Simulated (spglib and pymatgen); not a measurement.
Zr₄Cd(PO₄)₆ structure problem

Space group R-3, hexagonal axes (No. 148); a = 8.890 Å, b = 8.890 Å, c = 22.195 Å, α = 90.00°, β = 90.00°, γ = 120.00°

| atom | site | symmetry | x | y | z |
|---|---|---|---|---|---|
| Zr | 6c | 3. | 0.0000 | 0.0000 | 0.1358 |
| Zr | 6c | 3. | 0.0000 | 0.0000 | 0.3520 |
| Cd | 3b | -3. | 0.0000 | 0.0000 | 0.5000 |
| P | 18f | 1 | 0.0111 | 0.2936 | 0.2464 |
| O | 18f | 1 | 0.0235 | 0.2010 | 0.1910 |
| O | 18f | 1 | 0.0109 | 0.1968 | 0.3037 |
| O | 18f | 1 | 0.2065 | 0.1816 | 0.0866 |
| O | 18f | 1 | 0.1610 | 0.1878 | 0.4194 |

**Question.** Which reflections appear in the electron diffraction pattern down [111]?

**Answer.** one of each Friedel pair, out to 0.50 1/Å (kinematic intensities, thin crystal, no double diffraction; above 0.5 % of the strongest):

| hkl | g (1/Å) | d (Å) | I (%) |
|---|---|---|---|
| 0 1 -1 | 0.137 | 7.274 | 9.2 |
| 0 2 -2 | 0.275 | 3.637 | 12 |
| 3 -2 -1 | 0.347 | 2.885 | 56 |
| 3 -1 -2 | 0.355 | 2.815 | 1.0 |
| 3 -3 0 | 0.390 | 2.566 | 100 |
| 3 0 -3 | 0.412 | 2.425 | 4.3 |
| 0 3 -3 | 0.412 | 2.425 | 0.9 |
| 3 1 -4 | 0.502 | 1.993 | 8.9 |

The structure is the DFT-relaxed one (GGA, GGA+U or r2SCAN) of Materials Project entry mp-541299. Worked out with spglib and pymatgen to 0.01 Å.
